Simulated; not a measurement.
Rows from a G0W0 calculation on ZnSe (Stilleite) (G0W0 on PBE, plane waves, PAW; 10×10×10 mesh, 189 empty bands, screening to 150 eV, hard PAW files), in eV. Spin-orbit coupling is left out.

```
row      Σx     Σc     Vxc     Z
  A   -7.00  -4.40  -11.66  0.78
  B  -21.73   2.00  -18.89  0.77
  C   -9.96  -3.60  -13.80  0.80
```

**Question.** Which rows are filled states and which are empty ones, and how can one tell?

Filled: B. Empty: A and C. The sign of Σc tells: for a filled state bare exchange, which holds its interaction with itself, lies below Vxc (Σx − Vxc is -2.8 eV or lower here) and screening gives part back as a positive Σc. For an empty state Σx lies above Vxc (+3.8 eV or more) and the Coulomb hole leaves Σc negative.

The run (G0W0, PBE, ZnSe, 2 atoms, k-mesh 10×10×10, cutoff 660 eV, 189 empty bands, screening cutoff 150 eV, contour deformation) took 2.7 min on 1 × NVIDIA H100 80GB HBM3 (shared by up to 6 runs) with 3 threads of AMD EPYC 7R13 (Zen 3), shared host.

[Paths, hosts, dates, memory and timing lines, banners, echoed tables and standing remarks are left out of the program output.]

[Logs are printed without paths, hosts, clocks, repeated set-up lines and the standing remarks that a program may print on its own settings, such as how far it seeks lower states.]

[Runs of the session that timed out or met a known fault of the program may be left out.]

[Cells called generated may have been cut or substituted from an entry of the Crystallography Open Database or the Materials Project.]

[Hosts, paths, dates, database ids (printed as entryN), source tags and the programs' standing remarks are cut or masked in the printed files.]
